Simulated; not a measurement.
Gas-phase reaction in SMILES: COB(F)F [difluoro(methoxy)borane] -> CO[B]F + F atom (the B-F bond at the site shown breaks; other sites are not compared here)
Geometries: B3LYP-D3(BJ)/def2-TZVP minima from the program, one conformer each, not searched for the lowest. Frequencies are from the program.

Property: bond dissociation energy (0 K, with B3LYP-D3(BJ) harmonic zero-point energies), in kJ/mol. Correlated levels leave the core frozen unless marked. Open shells are spin-unrestricted. Spin-orbit coupling is left out. Non-relativistic. CBS(X,Y): correlation extrapolated as X^-3; Hartree-Fock from the larger set.

```
level                                program  bond dissociation energy (kJ/mol)
----------------------------  --------------  ---------------------------------
r2SCAN-D3(BJ)/def2-TZVPD     unnamed + dftd3                                [?]
HSE06-D3(BJ)/def2-TZVPD      unnamed + dftd3                              688.0
CAM-B3LYP-D4/def2-TZVPD      unnamed + dftd4                                [?]
LC-wPBE-D3(BJ)/def2-TZVPD    unnamed + dftd3                              697.1
CCSD/cc-pVTZ                         unnamed                              693.7
CCSD/cc-pwCVTZ                       unnamed                                [?]
CCSD(T)/CBS(cc-pVTZ,cc-pVQZ)         unnamed                              714.3
```

Task: What belongs in the gaps?

Result: 
- r2SCAN-D3(BJ)/def2-TZVPD, bond dissociation energy (kJ/mol): 688.4
- CAM-B3LYP-D4/def2-TZVPD, bond dissociation energy (kJ/mol): 704.8
- CCSD/cc-pwCVTZ, bond dissociation energy (kJ/mol): 694.5
